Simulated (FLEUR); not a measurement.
Worked example: self-consistent single point of Mg (P-1, 2 atoms in the cell) in FLEUR.

Method of the run: FLEUR with PBE, all-electron FLAPW (FLEUR), scalar-relativistic valence.

The change in words: atoms moved at random. Reference geometry:
```xyz
2
Lattice="1.6435 -2.8467 0.0000 1.6435 2.8467 0.0000 0.0000 0.0000 5.3350" Properties=species:S:1:pos:R:3 pbc="T T T"
Mg     1.6435     0.9489     1.3338
Mg     1.6435    -0.9489     4.0013
```

Reference input (self-consistent single point, DFT, PBE, all-electron FLAPW (FLEUR), scalar-relativistic valence): Kmax = 3.8 1/bohr; GmaxXC = 13.3 1/bohr; xcFunctional = pbe; jspins = 1; l_soc = F; mode = hist; fermiSmearingEnergy = 0.00367493 Htr; mesh (inpgen div1-3) = 12 12 6; inpgen gamma flag = true; Gmax = 13.3 1/bohr; numbands = 0; maxIterBroyd = 40. This run's input differs from it in these lines:

```diff
@@ -10,4 +10,4 @@
 2
-12 0.3333333333 0.6666666667 0.2500000000
-12 0.6666666667 0.3333333333 0.7500000000
+12 0.3256530000 0.6631230000 0.2501450000
+12 0.6743470000 0.3368770000 0.7498550000
 
@@ -64,4 +64,4 @@
       <atomGroup species="Magnesium (Mg)">
-         <relPos label="                   1">1.000/3.000 -1.000/3.000 1.000/4.000</relPos>
-         <relPos label="                   2">-1.000/3.000 1.000/3.000 -1.000/4.000</relPos>
+         <relPos label="                   1">.3256530000 -.3368770000 .2501450000</relPos>
+         <relPos label="                   2">-.3256530000 .3368770000 -.2501450000</relPos>
          <force calculate="T" relaxXYZ="TTT"/>
```

Output, abridged:

```
 Iteration:     1   Distance:       2.57784483 me/bohr^3
 Iteration:     2   Distance:       2.44622243 me/bohr^3
 Iteration:     3   Distance:       0.59275909 me/bohr^3
 Iteration:     4   Distance:       0.20195152 me/bohr^3
 Iteration:     5   Distance:       0.06590760 me/bohr^3
   [... 2 lines left out ...]
 Iteration:     8   Distance:       0.00523115 me/bohr^3
 Iteration:     9   Distance:       0.00010211 me/bohr^3
 Iteration:    10   Distance:       0.00009314 me/bohr^3
 Iteration:    11   Distance:       0.00000669 me/bohr^3
 Reset of history
 Run finished successfully
 Stop message:
   Structural relaxation: new displacements generated

[file out, last iteration]
             iter=     12
[...]
          total density-effective poten   -6.1343036946E+02
          total charge density-energy d   -3.2866465121E+01
 Updated energy parameters for spin:           1
[...]
 fermi energy and band-weighting factors:

[...]
FERMIE:
          first approx. to ef    (T=0)  :   0.111865 htr   (energy of the highest occ. eigenvalue)
          number of occ. states  (T=0)  :       4364
          first approx. to seigv (T=0)  : -28.198097 htr
          sum of weights of occ. states :  10.001157
          sum of semicore charge        :   0.000000 e
FERHIS:  Fermi-Energy by histogram:
          bandgap                     :   0.000001 htr
   [... lines left out ...]
          charge neutrality (T=0)     :   0.002315    (zero if the highest occ. eigenvalue is "entirely" occupied)
     EF_NEWTON:  Adjust Fermi-Energy by Newton-Method.
 Direct bandgap for spin            1 :    4.7091553604961117E-003  Htr
   [... lines left out ...]
 ---->    (input%tkb*entropy) TS=              0.0010379901 htr
 ---->    free energy=                      -400.6690810953 htr
      extrapolation for T->0
 ---->    total electron energy=            -400.6685621002 htr
 ***** TOTAL FORCES ON ATOMS *****
 TOTAL FORCE FOR ATOM TYPE=  1  X= -0.035   Y= -3.564   Z=  2.522
                       FX_TOT= 0.000421 FY_TOT=-0.000266 FZ_TOT=-0.000061
```

The run converged in 11 iterations. FLEUR gives forces in its relaxation mode, with a further iteration, so its stop message speaks of a relaxation. Against the reference run the free energy stays essentially unchanged (within 1 meV/atom) and the largest force goes from 0.000 to 0.026 eV/Å.

The starting cell has typed, rounded lattice constants, without a prior relaxation at this level. Its lattice was rescaled by a random factor within 2.5 % of one. For this run, on top of that: atoms moved at random. Values depend on the basis (sphere radii, cutoffs, local orbitals), which need not be converged. The log's line on a gap gives a spacing of levels on this mesh, which the program prints for metals too.

Cost on one core of a shared machine: roughly 10 min.
